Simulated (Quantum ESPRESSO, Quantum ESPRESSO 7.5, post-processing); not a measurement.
# Complex bands of NaMgI3 (cubic perovskite type) under compression and tension

Aim: the equilibrium lattice constant of NaMgI3 (cubic perovskite type), and how gap and tunnelling decay along [001] change around it.

Calculated with Quantum ESPRESSO 7.5; plane-wave DFT, PBE, GBRV ultrasoft pseudopotentials.

This is a report of a sequence of runs, with most program output left out.

The structure was built from a prototype and need not be the compound's stable phase.

### 1. The starting structure

The structure is cubic, space group Pm-3m (No. 221). The conventional cell has a = 5.293 Å, b = 5.293 Å, c = 5.293 Å, α = 90.00°, β = 90.00°, γ = 90.00°. Na has 12 I at 3.74 Å nearest. I has 2 Mg at 2.65 Å and 4 Na at 3.74 Å nearest. Mg has 6 I at 2.65 Å nearest. Farther neighbours and most contacts between anions are not listed.

As a file:

```cif
data_structure
_symmetry_space_group_name_H-M 'P 1'
_symmetry_Int_Tables_number 1
_cell_length_a 5.2930
_cell_length_b 5.2930
_cell_length_c 5.2930
_cell_angle_alpha 90.000
_cell_angle_beta 90.000
_cell_angle_gamma 90.000
_cell_volume 148.29
loop_
_atom_site_label
_atom_site_type_symbol
_atom_site_fract_x
_atom_site_fract_y
_atom_site_fract_z
_atom_site_occupancy
Na1 Na 0.00000 0.00000 0.00000 1
I2 I 0.50000 0.50000 0.00000 1
Mg3 Mg 0.50000 0.50000 0.50000 1
I4 I 0.50000 0.00000 0.50000 1
I5 I 0.00000 0.50000 0.50000 1
```

### 2. SCF with pw.x, a = 5.293 Å

pwcond needs a cell whose third axis lies along the current and stands perpendicular to the other two.

Contents of a0.scf.in:

```
&control
  prefix = 'a0.scf'
  outdir = './out'
  pseudo_dir = './pseudo'
  calculation = 'scf'
  tprnfor = .true.
/
&system
  ibrav = 0
  nat = 5
  ntyp = 3
  ecutwfc = 40
  ecutrho = 200
  occupations = 'fixed'
  nbnd = 24
/
&electrons
  conv_thr = 1e-09
  mixing_beta = 0.6
  electron_maxstep = 120
/
ATOMIC_SPECIES
  Na  22.9898  na_pbe_v1.5.uspp.F.UPF
  I   126.9045  i_pbe_v1.uspp.F.UPF
  Mg  24.3050  mg_pbe_v1.4.uspp.F.UPF
CELL_PARAMETERS angstrom
  5.29300000000000 0.00000000000000 0.00000000000000
  0.00000000000000 5.29300000000000 0.00000000000000
  0.00000000000000 0.00000000000000 5.29300000000000
ATOMIC_POSITIONS crystal
  Na  0.000000000000 0.000000000000 0.000000000000
  I   0.500000000000 0.500000000000 0.000000000000
  Mg  0.500000000000 0.500000000000 0.500000000000
  I   0.500000000000 0.000000000000 0.500000000000
  I   0.000000000000 0.500000000000 0.500000000000
K_POINTS automatic
  6 6 6 0 0 0
```

Run with:

```
$ OMP_NUM_THREADS=1 mpirun -n 4 pw.x -nk 4 -in a0.scf.in > a0.scf.out
```

It took 7.8 s on 4 MPI ranks of Intel Xeon 6975P-C (Granite Rapids), shared host; peak memory 0.49 GiB; 30 s of CPU time.

This step gave:

| Quantity | Value |
| --- | --- |
| free energy | -5685.5659 eV |
| valence top, on the run's zero | 5.041 eV |
| conduction bottom, on the run's zero | 6.042 eV |
| gap by band count | 1.000 eV |

### 3. Complex band structure, a = 5.293 Å

ikind = 0 solves one period of the crystal for all kz, real and complex, at each energy and k across. ewind and epsproj trim the two-dimensional plane-wave basis; nz1 sets the subslabs.

Contents of a0.cbs.in:

```
&inputcond
  outdir = './out'
  prefixl = 'a0.scf'
  band_file = 'a0.cbs'
  ikind = 0
  ewind = 4.0
  epsproj = 1e-05
  nz1 = 7
  energy0 = 5.0
  denergy = -0.2
/
3
  0.00000000 0.00000000 1.00000000
  0.50000000 0.00000000 1.00000000
  0.50000000 0.50000000 1.00000000
31
```

Run with:

```
$ OMP_NUM_THREADS=1 mpirun -n 4 pwcond.x -in a0.cbs.in > a0.cbs.out
```

Wall time 8.1 min (4 MPI ranks); peak memory 0.66 GiB; 32 min of CPU time.

Numbers from this step:

```
peak of the smallest κ at the zone centre : 0.203 Å⁻¹
energy of the peak at the zone centre     : 0.4 eV
peak of the smallest κ at (1/2, 0)        : 0.356 Å⁻¹
peak of the smallest κ at (1/2, 1/2)      : 0.293 Å⁻¹
```

K across = (0, 0) in the cell's reciprocal vectors; values within 0.0025 1/Å of each other count once, columns are sorted by size at each energy, a dash where no further value was kept. The Im kz of the slowest decaying states by energy, zero at the highest filled level of the SCF mesh:

```tsv
energy (eV)	decay 1 (Å⁻¹)	decay 2 (Å⁻¹)	decay 3 (Å⁻¹)
-1.00	0.17	0.285	0.449
-0.80	0.328	0.429	0.566
-0.40	0.147	0.231	0.38
-0.20	0.172	0.263	0.36
0.00	0.19	0.286	0.333
0.20	0.201	0.304	0.418
0.40	0.203	0.274	0.317
0.80	0.141	0.244	0.334
1.00	0.012	0.24	0.338
1.20	0.237	0.341	0.429
1.60	0.225	0.342	0.423
1.80	0.215	0.339	0.417
2.20	0.187	0.33	0.403
2.40	0.166	0.323	0.394
2.80	0.098	0.304	0.373
3.00	0.292	0.36	0.701
3.20	0.278	0.346	0.666
3.60	0.022	0.243	0.312
3.80	0.01	0.221	0.293
4.20	0.16	0.245	0.379
4.40	0.112	0.215	0.268
4.80	0.131	0.257	0.539
5.00	0.043	0.094	0.512
```

K across = (1/2, 0) in the cell's reciprocal vectors; values within 0.0025 1/Å of each other count once, columns are sorted by size at each energy, a dash where no further value was kept. Table of Im kz of the slowest decaying states by energy, zero at the highest filled level of the SCF mesh:

```tsv
energy (eV)	decay 1 (Å⁻¹)	decay 2 (Å⁻¹)	decay 3 (Å⁻¹)
-1.00	0.282	0.655	0.691
-0.80	0.149	0.186	0.316
-0.40	0.242	0.285	0.366
-0.20	0.271	0.312	0.385
0.00	0.059	0.292	0.331
0.20	0.157	0.31	0.345
0.40	0.21	0.324	0.356
0.80	0.281	0.343	0.367
1.00	0.307	0.349	0.369
1.20	0.329	0.353	0.369
1.60	0.356	0.362	0.49
1.80	0.355	0.378	0.496
2.20	0.336	0.349	0.402
2.40	0.321	0.344	0.414
2.80	0.277	0.33	0.429
3.00	0.244	0.321	0.413
3.20	0.196	0.31	0.393
3.60	0.265	0.283	0.336
3.80	0.084	0.267	0.288
4.20	0.226	0.24	0.263
4.40	0.2	0.206	0.245
4.80	0.126	0.163	0.175
5.00	0.054	0.091	0.108
```

K across = (1/2, 1/2) in the cell's reciprocal vectors; values within 0.0025 1/Å of each other count once, columns are sorted by size at each energy, a dash where no further value was kept. The Im kz of the slowest decaying states by energy, zero at the highest filled level of the SCF mesh:

```tsv
energy (eV)	decay 1 (Å⁻¹)	decay 2 (Å⁻¹)	decay 3 (Å⁻¹)
-1.00	0.152	0.539	0.702
-0.80	0.185	0.527	0.768
-0.60	0.211	0.513	0.81
-0.40	0.231	0.498	0.761
-0.20	0.248	0.481	0.608
0.00	0.011	0.07	0.262
0.20	0.138	0.274	0.441
0.40	0.19	0.284	0.418
0.60	0.228	0.291	0.392
0.80	0.257	0.297	0.363
1.00	0.28	0.302	0.331
1.20	0.293	0.299	0.305
1.40	0.249	0.307	0.314
1.60	0.193	0.307	0.326
1.80	0.107	0.307	0.335
2.20	0.301	0.346	0.723
2.40	0.296	0.347	0.695
2.60	0.29	0.346	0.666
2.80	0.282	0.342	0.638
3.00	0.273	0.336	0.608
3.20	0.262	0.326	0.578
3.40	0.248	0.314	0.548
3.60	0.232	0.297	0.516
3.80	0.213	0.276	0.482
4.00	0.024	0.19	0.25
4.20	0.047	0.161	0.214
4.40	0.047	0.121	0.164
4.60	0.029	0.05	0.069
4.80	0.258	0.585	0.717
5.00	0.166	0.548	0.699
```

### 4. Self-consistent run, a = 5.462 Å

a1.scf.in is the input of step 2 with these lines changed:

```diff
@@ -1,3 +1,3 @@
 &control
-  prefix = 'a0.scf'
+  prefix = 'a1.scf'
   outdir = './out'
@@ -26,5 +26,5 @@
 CELL_PARAMETERS angstrom
-  5.29300000000000 0.00000000000000 0.00000000000000
-  0.00000000000000 5.29300000000000 0.00000000000000
-  0.00000000000000 0.00000000000000 5.29300000000000
+  5.46200000000000 0.00000000000000 0.00000000000000
+  0.00000000000000 5.46200000000000 0.00000000000000
+  0.00000000000000 0.00000000000000 5.46200000000000
 ATOMIC_POSITIONS crystal
```

Run with:

```
$ OMP_NUM_THREADS=1 mpirun -n 4 pw.x -nk 4 -in a1.scf.in > a1.scf.out
```

It took 9.1 s on 4 MPI ranks; peak memory 0.46 GiB; 36 s of CPU time.

Read from the output:

```
free energy                          : -5686.2759 eV
valence top, on the run's zero       : 3.981 eV
conduction bottom, on the run's zero : 5.159 eV
gap by band count                    : 1.178 eV
```

### 5. Complex band structure, a = 5.462 Å

a1.cbs.in is the input of step 3 with these lines changed:

```diff
@@ -2,4 +2,4 @@
   outdir = './out'
-  prefixl = 'a0.scf'
-  band_file = 'a0.cbs'
+  prefixl = 'a1.scf'
+  band_file = 'a1.cbs'
   ikind = 0
```

Run with:

```
$ OMP_NUM_THREADS=1 mpirun -n 4 pwcond.x -in a1.cbs.in > a1.cbs.out
```

The job ended after 7.1 min (4 MPI ranks; peak memory 0.67 GiB; 28 min of CPU time).

This step gave:

* peak of the smallest κ at the zone centre: 0.192 Å⁻¹
* peak of the smallest κ at (1/2, 0): 0.38 Å⁻¹
* peak of the smallest κ at (1/2, 1/2): 0.312 Å⁻¹

K across = (0, 0) in the cell's reciprocal vectors; values within 0.0025 1/Å of each other count once, columns are sorted by size at each energy, a dash where no further value was kept. The Im kz of the slowest decaying states by energy, zero at the highest filled level of the SCF mesh:

```tsv
energy (eV)	decay 1 (Å⁻¹)	decay 2 (Å⁻¹)	decay 3 (Å⁻¹)
-1.00	0.226	0.33	0.468
-0.80	0.302	0.445	0.45
-0.60	0.077	0.145	0.348
-0.40	0.128	0.223	0.379
-0.20	0.158	0.264	0.391
0.00	0.176	0.293	0.368
0.20	0.188	0.315	0.343
0.40	0.192	0.318	0.331
0.60	0.186	0.292	0.343
0.80	0.167	0.27	0.353
1.00	0.123	0.253	0.36
1.20	0.24	0.364	0.45
1.40	0.229	0.367	0.449
1.60	0.216	0.368	0.446
1.80	0.201	0.367	0.441
2.00	0.181	0.364	0.436
2.20	0.157	0.36	0.429
2.40	0.122	0.355	0.421
2.60	0.065	0.348	0.411
2.80	0.339	0.401	0.736
3.00	0.329	0.389	0.721
3.20	0.317	0.376	0.689
3.40	0.304	0.361	0.656
3.60	0.01	0.288	0.345
3.80	0.014	0.269	0.327
4.00	0.248	0.307	0.546
4.20	0.222	0.285	0.498
4.40	0.01	0.191	0.259
4.60	0.025	0.151	0.229
4.80	0.089	0.193	0.2
5.00	0.085	0.147	0.288
```

### 6. Self-consistent run, a = 5.631 Å

a2.scf.in is the input of step 4 with these lines changed:

```diff
@@ -1,3 +1,3 @@
 &control
-  prefix = 'a1.scf'
+  prefix = 'a2.scf'
   outdir = './out'
@@ -26,5 +26,5 @@
 CELL_PARAMETERS angstrom
-  5.46200000000000 0.00000000000000 0.00000000000000
-  0.00000000000000 5.46200000000000 0.00000000000000
-  0.00000000000000 0.00000000000000 5.46200000000000
+  5.63100000000000 0.00000000000000 0.00000000000000
+  0.00000000000000 5.63100000000000 0.00000000000000
+  0.00000000000000 0.00000000000000 5.63100000000000
 ATOMIC_POSITIONS crystal
```

Run with:

```
$ OMP_NUM_THREADS=1 mpirun -n 4 pw.x -nk 4 -in a2.scf.in > a2.scf.out
```

It took 10 s on 4 MPI ranks; peak memory 0.59 GiB.

This step gave:

```
free energy                          : -5686.6474 eV
valence top, on the run's zero       : 3.059 eV
conduction bottom, on the run's zero : 4.299 eV
gap by band count                    : 1.240 eV
```

The run needed 9 iterations to bring the estimated error under 1e-09 Ry.

### 7. Complex band structure, a = 5.631 Å

a2.cbs.in is the input of step 5 with these lines changed:

```diff
@@ -2,4 +2,4 @@
   outdir = './out'
-  prefixl = 'a1.scf'
-  band_file = 'a1.cbs'
+  prefixl = 'a2.scf'
+  band_file = 'a2.cbs'
   ikind = 0
```

Run with:

```
$ OMP_NUM_THREADS=1 mpirun -n 4 pwcond.x -in a2.cbs.in > a2.cbs.out
```

Wall time 7.8 min (4 MPI ranks); peak memory 0.72 GiB.

The run finished, but its numbers are not taken as the system's. The fault: open channels inside the gap, a failure of the reduced basis.

### 8. Ground state, a = 5.8 Å

a3.scf.in is the input of step 6 with these lines changed:

```diff
@@ -1,3 +1,3 @@
 &control
-  prefix = 'a2.scf'
+  prefix = 'a3.scf'
   outdir = './out'
@@ -26,5 +26,5 @@
 CELL_PARAMETERS angstrom
-  5.63100000000000 0.00000000000000 0.00000000000000
-  0.00000000000000 5.63100000000000 0.00000000000000
-  0.00000000000000 0.00000000000000 5.63100000000000
+  5.80000000000000 0.00000000000000 0.00000000000000
+  0.00000000000000 5.80000000000000 0.00000000000000
+  0.00000000000000 0.00000000000000 5.80000000000000
 ATOMIC_POSITIONS crystal
```

Run with:

```
$ OMP_NUM_THREADS=1 mpirun -n 4 pw.x -nk 4 -in a3.scf.in > a3.scf.out
```

The job ended after 11 s (4 MPI ranks; peak memory 0.5 GiB).

Numbers from this step:

| Property | Result |
| --- | --- |
| free energy | -5686.7676 eV |
| valence top, on the run's zero | 2.256 eV |
| conduction bottom, on the run's zero | 3.445 eV |
| gap by band count | 1.189 eV |

### 9. Complex bands with pwcond.x, a = 5.8 Å

a3.cbs.in is the input of step 7 with these lines changed:

```diff
@@ -2,4 +2,4 @@
   outdir = './out'
-  prefixl = 'a2.scf'
-  band_file = 'a2.cbs'
+  prefixl = 'a3.scf'
+  band_file = 'a3.cbs'
   ikind = 0
```

Run with:

```
$ OMP_NUM_THREADS=1 mpirun -n 4 pwcond.x -in a3.cbs.in > a3.cbs.out
```

It took 10 min on 4 MPI ranks; peak memory 0.8 GiB.

Read from the output:

```
peak of the smallest κ at the zone centre : 0.163 Å⁻¹
peak of the smallest κ at (1/2, 0)        : 0.406 Å⁻¹
peak of the smallest κ at (1/2, 1/2)      : 0.329 Å⁻¹
```

K across = (0, 0) in the cell's reciprocal vectors; values within 0.0025 1/Å of each other count once, columns are sorted by size at each energy, a dash where no further value was kept. The Im kz of the slowest decaying states by energy, zero at the highest filled level of the SCF mesh:

```tsv
energy (eV)	decay 1 (Å⁻¹)	decay 2 (Å⁻¹)	decay 3 (Å⁻¹)
-1.00	0.481	0.683	1.20
-0.80	0.154	0.177	0.458
-0.40	0.092	0.191	0.363
-0.20	0.132	0.261	0.404
0.00	0.152	0.303	0.409
0.20	0.162	0.334	0.391
0.40	0.163	0.356	0.372
0.80	0.137	0.331	0.387
1.00	0.103	0.31	0.398
1.20	0.288	0.405	0.487
1.60	0.24	0.414	0.486
1.80	0.212	0.415	0.483
2.20	0.13	0.413	0.472
2.40	0.036	0.41	0.465
2.80	0.398	0.447	0.751
3.00	0.39	0.437	0.738
3.20	0.381	0.425	0.716
3.60	0.04	0.357	0.396
3.80	0.343	0.38	0.626
4.20	0.079	0.307	0.343
4.40	0.079	0.285	0.32
4.80	0.115	0.228	0.267
5.00	0.127	0.188	0.235
```

### 10. Self-consistent run, a = 5.969 Å

a4.scf.in is the input of step 8 with these lines changed:

```diff
@@ -1,3 +1,3 @@
 &control
-  prefix = 'a3.scf'
+  prefix = 'a4.scf'
   outdir = './out'
@@ -26,5 +26,5 @@
 CELL_PARAMETERS angstrom
-  5.80000000000000 0.00000000000000 0.00000000000000
-  0.00000000000000 5.80000000000000 0.00000000000000
-  0.00000000000000 0.00000000000000 5.80000000000000
+  5.96900000000000 0.00000000000000 0.00000000000000
+  0.00000000000000 5.96900000000000 0.00000000000000
+  0.00000000000000 0.00000000000000 5.96900000000000
 ATOMIC_POSITIONS crystal
```

Run with:

```
$ OMP_NUM_THREADS=1 mpirun -n 4 pw.x -nk 4 -in a4.scf.in > a4.scf.out
```

Elapsed: 13 s, on 4 MPI ranks; peak memory 0.53 GiB; 51 s of CPU time.

Read from the output:

```
free energy                          : -5686.7018 eV
valence top, on the run's zero       : 1.556 eV
conduction bottom, on the run's zero : 2.621 eV
gap by band count                    : 1.066 eV
```

### 11. Complex band structure, a = 5.969 Å

a4.cbs.in is the input of step 9 with these lines changed:

```diff
@@ -2,4 +2,4 @@
   outdir = './out'
-  prefixl = 'a3.scf'
-  band_file = 'a3.cbs'
+  prefixl = 'a4.scf'
+  band_file = 'a4.cbs'
   ikind = 0
```

Run with:

```
$ OMP_NUM_THREADS=1 mpirun -n 4 pwcond.x -in a4.cbs.in > a4.cbs.out
```

Elapsed: 11 min, on 4 MPI ranks; peak memory 0.86 GiB.

Numbers from this step:

```
peak of the smallest κ at the zone centre : 0.15 Å⁻¹
energy of the peak at the zone centre     : 0.2 eV
peak of the smallest κ at (1/2, 0)        : 0.415 Å⁻¹
peak of the smallest κ at (1/2, 1/2)      : 0.34 Å⁻¹
```

K across = (0, 0) in the cell's reciprocal vectors; values within 0.0025 1/Å of each other count once, columns are sorted by size at each energy, a dash where no further value was kept. The Im kz of the slowest decaying states by energy, zero at the highest filled level of the SCF mesh:

```tsv
energy (eV)	decay 1 (Å⁻¹)	decay 2 (Å⁻¹)	decay 3 (Å⁻¹)
-1.00	0.235	0.477	0.753
-0.80	0.468	0.617	1.19
-0.40	0.071	0.162	0.347
-0.20	0.12	0.257	0.401
0.00	0.142	0.307	0.42
0.20	0.15	0.342	0.405
0.40	0.148	0.368	0.389
0.80	0.111	0.353	0.404
1.00	0.059	0.334	0.415
1.20	0.313	0.424	0.504
1.60	0.263	0.435	0.503
1.80	0.232	0.437	0.501
2.20	0.143	0.437	0.491
2.40	0.041	0.434	0.484
2.80	0.424	0.467	0.756
3.00	0.417	0.456	0.743
3.20	0.036	0.409	0.444
3.60	0.066	0.387	0.417
3.80	0.068	0.373	0.401
4.20	0.101	0.341	0.364
4.40	0.094	0.32	0.343
4.80	0.126	0.27	0.293
5.00	0.127	0.236	0.262
```

### 12. The series side by side

Energy, gap and decay by lattice constant:

```tsv
a (Å)	energy over the lowest (eV a cell)	gap on the mesh (eV)	slowest κ at mid-gap (1/Å)	at k across	peak of κ at the zone centre (1/Å)
5.293	1.202	1.00	0.195	the zone centre	0.203
5.462	0.492	1.18	0.186	the zone centre	0.192
5.631	0.120	1.24	-	-	-
5.800	0.000	1.19	0.156	the zone centre	0.163
5.969	0.066	1.07	0.140	the zone centre	0.150
```

### 13. By hand

Through 10 Å of barrier T ∝ exp(−2κd) is exp(−20 × 0.195) = 0.02 at a = 5.293 Å and exp(−20 × 0.140) = 0.061 at 5.969 Å, interfaces aside.

### 14. Summary of results

| Property | Result |
| --- | --- |
| lattice constant of least energy | 5.817 Å |
| at a = 5.293 Å: gap, slowest decay at mid-gap | 1.00 eV, 0.195 1/Å |
| at a = 5.462 Å: gap, slowest decay at mid-gap | 1.18 eV, 0.186 1/Å |
| at a = 5.800 Å: gap, slowest decay at mid-gap | 1.19 eV, 0.156 1/Å |
| at a = 5.969 Å: gap, slowest decay at mid-gap | 1.07 eV, 0.140 1/Å |

In words: At a = 5.800 Å, the point nearest the energy minimum, the gap is 1.19 eV and the slowest state decays with κ = 0.156 1/Å at mid-gap (PBE, GBRV ultrasoft). A third-order Birch-Murnaghan fit puts the least energy at a = 5.817 Å. As the lattice grows from 5.29 to 5.97 Å the gap changes direction (1.00 to 1.07 eV) and the slowest decay at mid-gap falls (0.195 to 0.140 1/Å). Of the three points across the current, the slowest decay belongs to the zone centre throughout. In a two-band model κ at mid-gap is 0.5123 √(m* E_g/4) with m* in electron masses; the values here ask for m* of 0.28 to 0.58, while κ/E_g runs from 0.131 to 0.195 1/(Å eV). κ at mid-gap is interpolated between grid points. Where the gap is indirect this mass is a fitting number, not a band mass. 1 of the lattice constants gave no usable decay constant. The cubic structure is imposed; its stability was not tested, and many such compounds tilt or take other structures. Only three points across the current were solved, and the gap is that of the SCF mesh. A semilocal gap is too small, and so are decay constants deep inside it. Spin-orbit coupling is left out; depending on the atoms that carry the levels of interest, it can split and shift them by tens to hundreds of meV.

[Logs are printed without paths, hosts, clocks, repeated set-up lines and the standing remarks that a program may print on its own settings, such as how far it seeks lower states.]

[Hosts, paths, dates, database ids (printed as entryN), source tags and the programs' standing remarks are cut or masked in the printed files.]

[Maps of the electrostatic potential energy from the unnamed code leave out the sawtooth potential of an applied field or a dipole correction, so their vacuum need not be flat; planar profiles and work functions include it.]
